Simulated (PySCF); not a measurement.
Gas-phase reaction: 2 GeHCl₃ → GeCl₂ + 2 H + GeCl₄

Energies from PySCF, thermal terms from the rigid-rotor harmonic-oscillator model, ideal gas at 1 bar. † marks an energy on the PBE0/def2-TZVP geometry and frequencies. CCSD(T) freezes the core. Open shells (unrestricted): H (multiplicity 2); the rest are closed-shell singlets. B3LYP is the form with VWN-RPA correlation. Ge: all electrons, no relativistic terms. CCSD(T) isn't extrapolated to the basis-set limit; its ΔH°(298 K) is 485.8 kJ in def2-SVP and 505.5 kJ in def2-TZVPP. The harmonic model lacks anharmonicity and excited electronic states, which grow with temperature; levels with a mode under 35 cm⁻¹ are left out.

ΔH° and ΔS° at 298 K: B3LYP/def2-TZVP† 473 kJ, 215 J/K; BLYP/def2-TZVP† 445 kJ, 215 J/K; CCSD(T)/def2-SVP† 486 kJ, 215 J/K; CCSD(T)/def2-TZVPP† 506 kJ, 215 J/K; PBE0/def2-QZVP† 479 kJ, 215 J/K; r2SCAN/def2-TZVP† 490 kJ, 215 J/K.

Question: With the heat capacities included, give log10 K (1 bar) at 800, 1000, 1400, 1800, 2500 K from B3LYP/def2-TZVP†, BLYP/def2-TZVP†, CCSD(T)/def2-SVP†, CCSD(T)/def2-TZVPP†, PBE0/def2-QZVP†, r2SCAN/def2-TZVP†.

Answer: 
```json
[
 {"T (K)": "800", "B3LYP/def2-TZVP†": "-19.3", "BLYP/def2-TZVP†": "-17.5", "CCSD(T)/def2-SVP†": "-20.1", "CCSD(T)/def2-TZVPP†": "-21.4", "PBE0/def2-QZVP†": "-19.7", "r2SCAN/def2-TZVP†": "-20.4"},
 {"T (K)": "1000", "B3LYP/def2-TZVP†": "-13.0", "BLYP/def2-TZVP†": "-11.6", "CCSD(T)/def2-SVP†": "-13.7", "CCSD(T)/def2-TZVPP†": "-14.7", "PBE0/def2-QZVP†": "-13.3", "r2SCAN/def2-TZVP†": "-13.9"},
 {"T (K)": "1400", "B3LYP/def2-TZVP†": "-5.8", "BLYP/def2-TZVP†": "-4.8", "CCSD(T)/def2-SVP†": "-6.3", "CCSD(T)/def2-TZVPP†": "-7.0", "PBE0/def2-QZVP†": "-6.0", "r2SCAN/def2-TZVP†": "-6.4"},
 {"T (K)": "1800", "B3LYP/def2-TZVP†": "-1.8", "BLYP/def2-TZVP†": "-1.0", "CCSD(T)/def2-SVP†": "-2.2", "CCSD(T)/def2-TZVPP†": "-2.7", "PBE0/def2-QZVP†": "-2.0", "r2SCAN/def2-TZVP†": "-2.3"},
 {"T (K)": "2500", "B3LYP/def2-TZVP†": "2.1", "BLYP/def2-TZVP†": "2.7", "CCSD(T)/def2-SVP†": "1.8", "CCSD(T)/def2-TZVPP†": "1.4", "PBE0/def2-QZVP†": "2.0", "r2SCAN/def2-TZVP†": "1.7"}
]
```
